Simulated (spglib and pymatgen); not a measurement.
```cif
data_Ca2Na2O8Si2
_chemical_formula_sum 'Na2 Ca2 Si2 O8'
_space_group_name_H-M_alt 'P21/m'
_space_group_IT_number 11
_space_group_name_Hall '-P 2yb'
_cell_length_a 5.40833
_cell_length_b 7.15836
_cell_length_c 5.44929
_cell_angle_alpha 90.000
_cell_angle_beta 116.720
_cell_angle_gamma 90.000
loop_
_atom_site_label
_atom_site_type_symbol
_atom_site_symmetry_multiplicity
_atom_site_Wyckoff_symbol
_atom_site_fract_x
_atom_site_fract_y
_atom_site_fract_z
_atom_site_occupancy
Na1 Na 2 e 0.28062 0.25000 0.65862 1
Ca1 Ca 2 a 0.00000 0.00000 0.00000 1
Si1 Si 2 e 0.62284 0.25000 0.33215 1
O1 O 2 e 0.28943 0.25000 0.23337 1
O2 O 2 e 0.19592 0.75000 0.33274 1
O3 O 4 f 0.71174 0.05972 0.21557 1
```

Problem. Decompose the zone-centre vibrations into irreducible representations and say which are IR or Raman active.

Solution. Point group 2/m, 14 atoms in the primitive cell, 42 modes. Γ = 11Ag + 7Bg + 10Au + 14Bu. Acoustic: Au + 2Bu. IR active: 9Au + 12Bu. Raman active: 11Ag + 7Bg. Silent: none. (Labels as in phonopy's character tables, standard setting.)

The structure is the DFT-relaxed one (GGA, GGA+U or r2SCAN) of Materials Project entry mp-1104298. Analysis: spglib and pymatgen, 0.01 Å.
